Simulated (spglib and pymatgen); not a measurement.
**LiMg3 in P6₃/mmc**

Space group P6₃/mmc (No. 194); a = 6.2710 Å, b = 6.2710 Å, c = 5.0649 Å, α = 90.00°, β = 90.00°, γ = 120.00°

| atom | site | symmetry | x | y | z |
|---|---|---|---|---|---|
| Li | 2c | -6m2 | 0.3333 | 0.6667 | 0.2500 |
| Mg | 6h | mm2 | 0.3348 | 0.1674 | 0.2500 |

Question: What layers does a cut along (110) meet, and what is the surface unit cell?

Answer: Surface mesh 5.065 Å × 10.862 Å, angle 90.0°, area 55.01 Å². The stacking repeats (up to a lateral shift) every 3.136 Å. Layers (atoms within 0.1 Å grouped), per mesh:

```
layer  height (Å)    atoms  gap to next (Å)
-----  ----------  -------  ---------------
1            0.01      Mg4             1.57
2            1.57  Li2 Mg2             1.57
```

Structure: Materials Project mp-1094602, relaxed with DFT. Worked out with spglib and pymatgen to 0.01 Å.
